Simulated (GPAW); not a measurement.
# The O K excitation threshold of CsSO3 (R3m) under uniform strain

For each volume the threshold was computed as E(hole, excited electron kept) − E(ground) (GPAW, LDA, 10-atom cell, total energies on 3×3×3 k points, hole spin-paired). The values are raw, 9 eV above the value with the free atom's term for the hole's spin taken off; only their change is used. The threshold is the spectrum's zero, where absorption may be weak, not the visible edge.

| volume | ln(V/V₀) | threshold (eV) |
| --- | --- | --- |
| V × 0.91 | -0.09431 | ? |
| V × 0.94 | -0.06188 | 534.007 |
| V × 1 | +0.00000 | 533.747 |
| V × 1.03 | +0.02956 | 533.622 |

Question: Fit a straight line in ln(V/V₀), give its slope, and predict the threshold at V × 0.91.

The means of the given rows are x̄ = -0.01077 and Ē = 533.792 eV. Σ(x − x̄)(E − Ē) = -0.01833 and Σ(x − x̄)² = 0.004355, so the slope is -4.21 eV, and the line passes the given rows within 0.000 eV. At x = -0.09431 it gives 533.792 + (-4.21) × (-0.08354) = 534.144 eV. The run gives 534.143 eV, a miss of +0.001 eV over a total move of -0.521 eV. The slope is the clamped-ion volume deformation potential of the Fermi level against the O 1s level, with the hole's relaxation included: the threshold falls by 0.042 eV for 1 % of expansion. The excited electron's band filling changes with volume too and isn't taken out.

Wall times in the study that this comes from, which may hold more runs than are used here (GPAW, LDA, CsSO3, cutoff 500 eV), all on 2 MPI ranks of Arm Neoverse V1, shared host:

| run | atoms | k-mesh | spectrum's k-mesh | empty bands | core hole | wall time |
| --- | --- | --- | --- | --- | --- | --- |
| SCF | 5 | 5×5×5 | – | – | – | 44 s |
| core-level spectrum | 10 | 3×3×3 | 4×4×4 | 145 | XCH | 12 min |
| core-level spectrum | 10 | 3×3×3 | 4×4×4 | 132 | XCH | 8.1 min |
| core-level spectrum | 10 | 3×3×3 | 4×4×4 | 137 | XCH | 8.8 min |
| core-level spectrum | 10 | 3×3×3 | 4×4×4 | 149 | XCH | 13 min |

[Hosts, paths, dates, database ids (printed as entryN), source tags and the programs' standing remarks are cut or masked in the printed files.]

[Lists of maxima count a maximum above −3 eV only where it reaches 4 % of the highest in the window and stands out from its surroundings by 2 % of it (1.5 % where it reaches 55 %); shoulders and weaker maxima are passed over, and of the rest the first, up to two pre-edge ones and the few strongest are named.]
